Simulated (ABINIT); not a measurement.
# ABINIT run on InAs (F-43m, 2 atoms in the cell): self-consistent single point

Level of theory: PBE, norm-conserving pseudopotentials (PseudoDojo nc-sr-05 PBE standard) (plane waves; ABINIT).

This input was run:

```
# InAs, PseudoDojo nc-sr-05 PBE standard
pp_dirpath "./"
pseudos "In.upf, As.upf"
acell 4.2850670940 4.2850670940 4.2850670940 Angstrom
rprim
         0.0000000000    0.7071067812    0.7071067812
         0.7071067812    0.0000000000    0.7071067812
         0.7071067812    0.7071067812    0.0000000000
natom 2
ntypat 2
znucl 49 33
typat 1 2
xred
         0.0000000000    0.0000000000    0.0000000000
         0.2500000000    0.2500000000    0.2500000000
ecut 42
ixc 11
occopt 3
tsmear 0.00183747
nband 19
kptopt 1
ngkpt 9 9 9
nshiftk 1
shiftk 0 0 0
nstep 60
tolvrs 1.0e-11
prtwf 0
prtden 0
prtvol 1
```

Output (repeated stretches shortened):

```
 Symmetries : space group F-4 3 m (#216); Bravais cF (face-center cubic)

 -outvars: echo values of preprocessed input variables --------
            acell      8.0976032687E+00  8.0976032687E+00  8.0976032687E+00 Bohr
             ecut      4.20000000E+01 Hartree
              ixc          11
         kptrlatt        9    0    0      0    9    0      0    0    9
          kptrlen      7.28784294E+01
            natom           2
            nband          19
            ngfft          48      48      48
             nkpt          35
            nstep          60
             nsym          24
           ntypat           2
           occopt           3
            rprim      0.0000000000E+00  7.0710678120E-01  7.0710678120E-01
                       7.0710678120E-01  0.0000000000E+00  7.0710678120E-01
                       7.0710678120E-01  7.0710678120E-01  0.0000000000E+00
          spgroup         216
           tolvrs      1.00000000E-11
           tsmear      1.83747000E-03 Hartree
            typat      1  2
             xred      0.0000000000E+00  0.0000000000E+00  0.0000000000E+00
                       2.5000000000E-01  2.5000000000E-01  2.5000000000E-01
            znucl       49.00000   33.00000

== DATASET  1 ==================================================================

 Exchange-correlation functional for the present dataset will be:
  GGA: Perdew-Burke-Ernzerhof functional - ixc=11
 Citation for XC functional:
  J.P.Perdew, K.Burke, M.Ernzerhof, PRL 77, 3865 (1996)

 Real(R)+Recip(G) space primitive vectors, cartesian coordinates (Bohr,Bohr^-1):
 R(1)=  0.0000000  5.7258702  5.7258702  G(1)= -0.0873230  0.0873230  0.0873230
 R(2)=  5.7258702  0.0000000  5.7258702  G(2)=  0.0873230 -0.0873230  0.0873230
 R(3)=  5.7258702  5.7258702  0.0000000  G(3)=  0.0873230  0.0873230 -0.0873230
 Unit cell volume ucvol=  3.7545206E+02 bohr^3
 Angles (23,13,12)=  6.00000000E+01  6.00000000E+01  6.00000000E+01 degrees

 getcut: wavevector=  0.0000  0.0000  0.0000  ngfft=  48  48  48
         ecut(hartree)=     42.000   => boxcut(ratio)=   2.03187

12 -101130 2 -1 1964                          pspcod,pspxc,lmax,lloc,mmax
     nproj     2     2     2

12 -101130 2 -1 1358                          pspcod,pspxc,lmax,lloc,mmax
     nproj     2     2     2

   1.51859951E+03                                ecore*ucvol(ha*bohr**3)

_setup2: Arith. and geom. avg. npw (full set) are    4881.019    4881.012

--- !BeginCycle
solver: {iscf: 7, nstep: 60, nline: 4, wfoptalg: 0, }
tolerances: {tolvrs: 1.00E-11, }
...

     iter   Etot(hartree)      deltaE(h)  residm     vres2
 ETOT  1  -170.09231138176    -1.701E+02 1.436E+00 1.948E+02
 ETOT  2  -172.49573699689    -2.403E+00 8.029E-02 2.644E+02
 ETOT  3  -172.52840937192    -3.267E-02 1.106E-02 5.049E+01
 ETOT  4  -172.53534086130    -6.931E-03 2.404E-03 1.770E+00
 ETOT  5  -172.53557465190    -2.338E-04 1.723E-03 5.523E-02
 ETOT  6  -172.53557978422    -5.132E-06 1.084E-03 1.500E-02
   [... 3 lines left out ...]
 ETOT 10  -172.53558151177    -2.911E-10 4.954E-04 6.525E-08
 ETOT 11  -172.53558151180    -2.990E-11 1.101E-04 1.080E-08
 ETOT 12  -172.53558151179     1.012E-11 3.063E-04 6.741E-10
 ETOT 13  -172.53558151179    -4.263E-13 6.618E-05 1.610E-10
 ETOT 14  -172.53558151179     5.400E-13 1.832E-04 1.224E-12

 At SCF step   14       vres2   =  1.22E-12 < tolvrs=  1.00E-11 =>converged.

 Cartesian components of stress tensor (hartree/bohr^3)
  sigma(1 1)= -1.21111374E-04  sigma(3 2)=  0.00000000E+00
  sigma(2 2)= -1.21111374E-04  sigma(3 1)=  0.00000000E+00
  sigma(3 3)= -1.21111374E-04  sigma(2 1)=  0.00000000E+00

 ----iterations are completed or convergence reached----

 reduced coordinates (array xred) for    2 atoms
       0.000000000000      0.000000000000      0.000000000000
       0.250000000000      0.250000000000      0.250000000000
 cartesian forces (eV/Angstrom) at end:
    1     -0.00000000000000    -0.00000000000000     0.00000000000000
    2      0.00000000000000     0.00000000000000    -0.00000000000000
 frms,max,avg= 3.4728347E-27 5.4408863E-27   0.000E+00  0.000E+00  0.000E+00 e/A
 length scales=  8.097603268700  8.097603268700  8.097603268700 bohr
              =  4.285067094000  4.285067094000  4.285067094000 angstroms
 Fermi (or HOMO) energy (hartree) =   0.15210   Average Vxc (hartree)=  -0.34929
 Eigenvalues (hartree) for nkpt=  35  k points:
 kpt#   1, nband= 19, wtk=  0.00137, kpt=  0.0000  0.0000  0.0000 (reduced coord)
  -1.13766   -1.13766   -1.13766   -1.13736   -1.13736   -0.38008   -0.38008   -0.38008
  -0.37565   -0.37565   -0.28457    0.14139    0.14988    0.14988    0.14988    0.29382
   0.29382    0.29382    0.42572
      occupation numbers for kpt#   1
   2.00000    2.00000    2.00000    2.00000    2.00000    2.00000    2.00000    2.00000
   2.00000    2.00000    2.00000    1.99413    1.53987    1.53987    1.53987    0.00000
   0.00000    0.00000    0.00000
 prteigrs : prtvol=0 or 1, do not print more k-points.

--- !EnergyTerms
comment             : Components of total free energy in Hartree
kinetic             :  1.18068930289200E+02
hartree             :  5.25140195024684E+01
xc                  : -4.38240701813903E+01
Ewald energy        : -9.25270141423446E+01
psp_core            :  4.04472284147243E+00
local_psp           : -1.43721357042761E+02
non_local_psp       : -6.70907960220903E+01
internal            : -1.72535564755445E+02
'-kT*entropy'       : -1.67563420735217E-05
total_energy        : -1.72535581511787E+02
total_energy_eV     : -4.69493193802556E+03
band_energy         : -1.53646716779568E+01
...

-Cartesian components of stress tensor (GPa)         [Pressure=  3.5632E+00 GPa]
- sigma(1 1)= -3.56321905E+00  sigma(3 2)=  0.00000000E+00
- sigma(2 2)= -3.56321905E+00  sigma(3 1)=  0.00000000E+00
- sigma(3 3)= -3.56321905E+00  sigma(2 1)=  0.00000000E+00

 Calculation completed.
```

The run converged in 14 iterations.

The starting cell has typed, rounded lattice constants, without a prior relaxation at this level. With a pressure of about 4 GPa the cell is away from its equilibrium volume at this level. The run gives no clean gap (levels at the Fermi energy touch, overlap or are partly filled at this smearing), which alone does not show that the compound is a metal.

Cost on one core of a shared machine: roughly 2 min.
